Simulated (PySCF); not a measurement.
Gas-phase reaction: ZrCl4.H2O + O → ZrCl2(OH)2 + 2 Cl

Computed with PySCF and rigid-rotor harmonic-oscillator thermochemistry at 1 bar. † marks an energy on the PBE0/def2-TZVP geometry and frequencies. MP2 freezes the core. Open shells (unrestricted): O (multiplicity 3), Cl (multiplicity 2); the rest are closed-shell singlets. Spin-orbit splitting is ignored; it lowers the true energy and changes the entropy of O, Cl. Zr: scalar-relativistic def2 core potential, no spin-orbit coupling. Adducts (ZrCl4.H2O) have no counterpoise correction, and HF, PBE, BLYP, B3LYP and PBE0 lack dispersion. ZrCl4.H2O, ZrCl2(OH)2: computed as isolated molecules; such fragments, hydroxides, amides, oligomers or adducts are transient or little studied in the gas. MP2 isn't extrapolated to the basis-set limit.

MP2/def2-TZVPP† gives ΔH°(298 K) = 37 kJ.

Task: What do ωB97X-V/def2-TZVP†, HF/def2-TZVP†, r2SCAN/def2-TZVP† give?

Result: ωB97X-V/def2-TZVP†: 30 kJ; HF/def2-TZVP†: 84 kJ; r2SCAN/def2-TZVP†: 44 kJ. For scale, ΔH°(298 K) is 37 kJ at this level, 40 kJ at ωB97M-V/def2-TZVP†, and runs from -164 to 84 kJ over the 17 levels computed.
